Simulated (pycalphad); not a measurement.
# Freezing of Mg-Cu-Al alloys with rising Cu

All values are pycalphad results on the COST 507 light-alloy database (1999) (1 atm), not direct measurements. These are 1990s assessments: newer ones move some temperatures and phases. Phase fractions are per mole of atoms.

Scheil-Gulliver runs (no diffusion in the solid, steps of 2 K) beside full equilibrium.

| alloy | liquidus (°C) | Scheil, half solid (°C) | Scheil, 80 % solid (°C) | Scheil, invariant end (°C) | liquid left at that end | equilibrium solidus (°C) |
|---|---|---|---|---|---|---|
| Mg-10.5Cu-0.9852Al (wt.%) | 609 | 567 | 488 | 481 | 0.18 | 481 |
| Mg-15.26Cu-0.9542Al (wt.%) | 589 | 523 | at the invariant end | 481 | 0.32 | 481 |
| Mg-19.73Cu-0.9252Al (wt.%) | … | … | at the invariant end | 481 | … | 481 |
| Mg-27.89Cu-0.8721Al (wt.%) | 524 | at the invariant end | at the invariant end | 481 | 0.77 | 481 |

### Question
Fill in the missing entries.

### Answer

- Mg-19.73Cu-0.9252Al (wt.%), liquidus (°C): 569
- Mg-19.73Cu-0.9252Al (wt.%), Scheil, half solid (°C): 487
- Mg-19.73Cu-0.9252Al (wt.%), liquid left at that end: 0.47
